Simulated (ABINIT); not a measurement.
**Input and output of a self-consistent single point for YAlSi (Cmcm, 6 atoms in the cell) (ABINIT)**

Method: PBEsol, norm-conserving pseudopotentials (PseudoDojo nc-sr-04 PBEsol standard) (plane waves; ABINIT 10.0.3).

Input:

```
# YAlSi, PseudoDojo nc-sr-04 PBEsol standard
pp_dirpath "./"
pseudos "Y.upf, Al.upf, Si.upf"
acell 3*1.0 Angstrom
rprim
         1.9901250000   -5.1693100000    0.0000000000
         1.9901250000    5.1693100000    0.0000000000
         0.0000000000    0.0000000000    5.7050300000
natom 6
ntypat 3
znucl 39 13 14
typat 1 1 2 2 3 3
xred
         0.3052000000    0.6948000000    0.2500000000
         0.6948000000    0.3052000000    0.7500000000
         0.0000000000    0.0000000000    0.5000000000
         0.0000000000    0.0000000000    0.0000000000
         0.4016900000    0.5983100000    0.7500000000
         0.5983100000    0.4016900000    0.2500000000
ecut 36 Ha
occopt 3
tsmear 0.00367493
nband 24
kptopt 1
ngkpt 6 6 4
nshiftk 1
shiftk 0 0 0
nstep 60
toldfe 1.0e-09
prtwf 0
prtden 0
enunit 2
```

The program printed (abridged):

```
 Symmetries : space group Cm c m (# 63); Bravais oC (1-face-center ortho.)

 -outvars: echo values of preprocessed input variables --------
            acell      1.8897261329E+00  1.8897261329E+00  1.8897261329E+00 Bohr
             ecut      3.60000000E+01 Hartree
           enunit           2
              ixc     -116133
         kptrlatt        6    0    0      0    6    0      0    0    4
          kptrlen      4.31237771E+01
            natom           6
            nband          24
            ngfft          60      60      60
             nkpt          39
            nstep          60
             nsym           8
           ntypat           3
           occopt           3
            rprim      1.9901250000E+00 -5.1693100000E+00  0.0000000000E+00
                       1.9901250000E+00  5.1693100000E+00  0.0000000000E+00
                       0.0000000000E+00  0.0000000000E+00  5.7050300000E+00
          spgroup          63
           toldfe      1.00000000E-09 Hartree
           tsmear      3.67493000E-03 Hartree
            typat      1  1  2  2  3  3
             xred      3.0520000000E-01  6.9480000000E-01  2.5000000000E-01
                       6.9480000000E-01  3.0520000000E-01  7.5000000000E-01
                       0.0000000000E+00  0.0000000000E+00  5.0000000000E-01
                       0.0000000000E+00  0.0000000000E+00  0.0000000000E+00
                       4.0169000000E-01  5.9831000000E-01  7.5000000000E-01
                       5.9831000000E-01  4.0169000000E-01  2.5000000000E-01
            znucl       39.00000   13.00000   14.00000

== DATASET  1 ==================================================================

 Real(R)+Recip(G) space primitive vectors, cartesian coordinates (Bohr,Bohr^-1):
 R(1)=  3.7607912 -9.7685802  0.0000000  G(1)=  0.1329507 -0.0511845  0.0000000
 R(2)=  3.7607912  9.7685802  0.0000000  G(2)=  0.1329507  0.0511845  0.0000000
 R(3)=  0.0000000  0.0000000 10.7809443  G(3)=  0.0000000  0.0000000  0.0927563
 Unit cell volume ucvol=  7.9213184E+02 bohr^3
 Angles (23,13,12)=  9.00000000E+01  9.00000000E+01  1.37887735E+02 degrees

 getcut: wavevector=  0.0000  0.0000  0.0000  ngfft=  60  60  60
         ecut(hartree)=     36.000   => boxcut(ratio)=   2.06053

12 -116133 2 -1 1746                          pspcod,pspxc,lmax,lloc,mmax
     nproj     2     2     2

12 -116133 2 -1 1876                          pspcod,pspxc,lmax,lloc,mmax
     nproj     2     2     2

12 -116133 2 -1 1510                          pspcod,pspxc,lmax,lloc,mmax
     nproj     2     2     2

   1.95103325E+03                                ecore*ucvol(ha*bohr**3)

_setup2: Arith. and geom. avg. npw (full set) are    8171.771    8171.763

--- !BeginCycle
solver: {iscf: 7, nstep: 60, nline: 4, wfoptalg: 0, }
tolerances: {toldfe: 1.00E-09, }
...

     iter   Etot(hartree)      deltaE(h)  residm     vres2
 ETOT  1  -94.724027657371    -9.472E+01 6.910E-02 2.790E+02
 ETOT  2  -94.811361167858    -8.733E-02 1.590E-02 1.225E+02
 ETOT  3  -94.819207839170    -7.847E-03 1.106E-02 2.068E+00
 ETOT  4  -94.819369777547    -1.619E-04 5.681E-03 6.125E-02
 ETOT  5  -94.819375116566    -5.339E-06 3.516E-03 3.431E-03
 ETOT  6  -94.819375328070    -2.115E-07 1.727E-03 2.794E-04
 ETOT  7  -94.819375346716    -1.865E-08 1.504E-03 6.853E-07
 ETOT  8  -94.819375346962    -2.467E-10 9.679E-04 1.328E-07
 ETOT  9  -94.819375346987    -2.443E-11 1.049E-03 1.096E-08

 At SCF step    9, etot is converged :
  for the second time, diff in etot=  2.443E-11 < toldfe=  1.000E-09

 Cartesian components of stress tensor (hartree/bohr^3)
  sigma(1 1)=  3.63103635E-05  sigma(3 2)=  0.00000000E+00
  sigma(2 2)=  9.29523307E-05  sigma(3 1)=  0.00000000E+00
  sigma(3 3)=  7.17670160E-05  sigma(2 1)=  0.00000000E+00

 ----iterations are completed or convergence reached----

 reduced coordinates (array xred) for    6 atoms
       0.305200000000      0.694800000000      0.250000000000
       0.694800000000      0.305200000000      0.750000000000
       0.000000000000      0.000000000000      0.500000000000
       0.000000000000      0.000000000000      0.000000000000
       0.401690000000      0.598310000000      0.750000000000
       0.598310000000      0.401690000000      0.250000000000
 cartesian forces (eV/Angstrom) at end:
    1     -0.00000000000000     0.03352514744792     0.00000000000000
    2     -0.00000000000000    -0.03352514744792    -0.00000000000000
    3     -0.00000000000000    -0.00000000000000    -0.00000000000000
    4     -0.00000000000000    -0.00000000000000    -0.00000000000000
    5     -0.00000000000000     0.09787459332417    -0.00000000000000
    6      0.00000000000000    -0.09787459332417    -0.00000000000000
 frms,max,avg= 3.4485700E-02 9.7874593E-02   0.000E+00  0.000E+00  0.000E+00 e/A
 length scales=  1.889726132886  1.889726132886  1.889726132886 bohr
              =  1.000000000000  1.000000000000  1.000000000000 angstroms
 Fermi (or HOMO) energy (hartree) =   0.30001   Average Vxc (hartree)=  -0.38319
 Eigenvalues (hartree) for nkpt=  39  k points:
 kpt#   1, nband= 24, wtk=  0.00694, kpt=  0.0000  0.0000  0.0000 (reduced coord)
  -1.24936   -1.24802   -0.52281   -0.51908   -0.51905   -0.51578   -0.51145   -0.51136
  -0.08831    0.00670    0.11035    0.17441    0.19946    0.20780    0.23226    0.23358
   0.25433    0.27403    0.33058    0.34230    0.36589    0.37871    0.40645    0.41563
      occupation numbers for kpt#   1
   2.00000    2.00000    2.00000    2.00000    2.00000    2.00000    2.00000    2.00000
   2.00000    2.00000    2.00000    2.00000    2.00000    2.00000    2.00000    2.00000
   1.99999    1.99830    0.00049    0.00002    0.00000    0.00000    0.00000    0.00000
 prteigrs : prtvol=0 or 1, do not print more k-points.

 Fermi (or HOMO) energy (eV) =   8.16361   Average Vxc (eV)= -10.42724
 Eigenvalues (   eV  ) for nkpt=  39  k points:
 kpt#   1, nband= 24, wtk=  0.00694, kpt=  0.0000  0.0000  0.0000 (reduced coord)
 -33.99688  -33.96041  -14.22645  -14.12499  -14.12406  -14.03507  -13.91718  -13.91471
  -2.40293    0.18223    3.00289    4.74584    5.42760    5.65444    6.32003    6.35614
   6.92073    7.45666    8.99564    9.31434    9.95628   10.30509   11.05995   11.30984
 prteigrs : prtvol=0 or 1, do not print more k-points.

--- !EnergyTerms
comment             : Components of total free energy in Hartree
kinetic             :  2.79738454579076E+01
hartree             :  1.50055244935821E+01
xc                  : -2.11731460304562E+01
Ewald energy        : -7.25972478207990E+01
psp_core            :  2.46301582604758E+00
local_psp           : -5.69812822948744E+01
non_local_psp       :  1.04920391606995E+01
internal            : -9.48172512078929E+01
'-kT*entropy'       : -2.12413909373494E-03
total_energy        : -9.48193753469866E+01
total_energy_eV     : -2.58016641993227E+03
band_energy         : -8.10200346616543E+00
...

-Cartesian components of stress tensor (GPa)         [Pressure= -1.9715E+00 GPa]
- sigma(1 1)=  1.06828760E+00  sigma(3 2)=  0.00000000E+00
- sigma(2 2)=  2.73475153E+00  sigma(3 1)=  0.00000000E+00
- sigma(3 3)=  2.11145815E+00  sigma(2 1)=  0.00000000E+00

 Calculation completed.
```

The run converged in 9 iterations.

The starting cell comes from a database of computed structures (which also holds hypothetical and non-ambient phases and stackings), without a prior relaxation at this level.

Cost on one core of a shared machine: roughly 3 min.
